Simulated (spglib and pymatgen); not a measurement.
Space group I4₁/amd, origin choice 1 (No. 141); a = b = 7.090 Å, c = 6.326 Å, α = β = γ = 90.00°

```json
[
 {"atom": "Tb", "site": "4b", "symmetry": "-4m2", "x": "0.0000", "y": "0.0000", "z": "0.5000"},
 {"atom": "As", "site": "4a", "symmetry": "-4m2", "x": "0.0000", "y": "0.0000", "z": "0.0000"},
 {"atom": "O", "site": "16h", "symmetry": ".m.", "x": "0.1816", "y": "0.0000", "z": "0.1743"}
]
```

All O atoms are moved by 0.15 Å along [010], the rest is kept.

### Question
Give the symmetry of the changed crystal and its independent sites.

### Answer
Orthorhombic, point group mm2 (order 4, from 16), Pearson symbol oI24. Sites in one of the equivalent settings:

Space group Ima2 (No. 46); a = c = 7.090 Å, b = 6.326 Å, α = β = γ = 90.00°

```tsv
atom	site	symmetry	x	y	z
Tb	4b	m..	0.2500	0.6250	0.2500
As	4b	m..	0.2500	0.1250	0.2500
O	4b	m..	0.7500	0.0493	0.4528
O	8c	1	0.0684	0.2993	0.2712
O	4b	m..	0.7500	0.0493	0.0895
```

Structure: Materials Project mp-3248, relaxed with DFT. Analysis: spglib and pymatgen, 0.01 Å.
